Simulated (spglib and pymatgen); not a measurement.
A powder of YMgGa is hexagonal.

Simulated powder pattern, Cu Kα, λ = 1.54184 Å (kinematic, ideal powder, no thermal factors, no anomalous dispersion; the 18 strongest lines at most, above 1 %, up to 2θ = 90°):

```
2θ (°)  I/Imax (%)
------  ----------
24.51           17
28.38           19
31.88           62
35.00          100
37.84           21
40.79           26
43.15           18
43.20           18
50.25           10
50.44          7.6
52.45           12
56.72           17
56.85           12
60.87           13
66.64          8.6
68.38           16
68.50           11
70.53           12
```

Question: Index the lines and give the lattice centring and cell parameters.

Answer: Centring P, a = b = 7.2630 Å, c = 4.4244 Å, α = β = 90.00°, γ = 120.00°. Lines: 24.51° (1 1 -2 0), 28.38° (2 0 -2 0), 31.88° (1 1 -2 1), 35.00° (2 0 -2 1), 37.84° (2 1 -3 0), 40.79° (0002), 43.15° (3 0 -3 0), 43.20° (2 1 -3 1), 50.25° (2 2 -4 0), 50.44° (2 0 -2 2), 52.45° (3 1 -4 0), 56.72° (3 1 -4 1), 56.85° (2 1 -3 2), 60.87° (3 0 -3 2), 66.64° (2 2 -4 2), 68.38° (3 2 -5 1), 68.50° (3 1 -4 2), 70.53° (2 0 -2 3). The structure behind the pattern has space group P-62m (No. 189); the lines alone need not fix it.

Coordinates from mp-5590 of the Materials Project (computed, not measured). By spglib and pymatgen, symprec 0.01 Å.
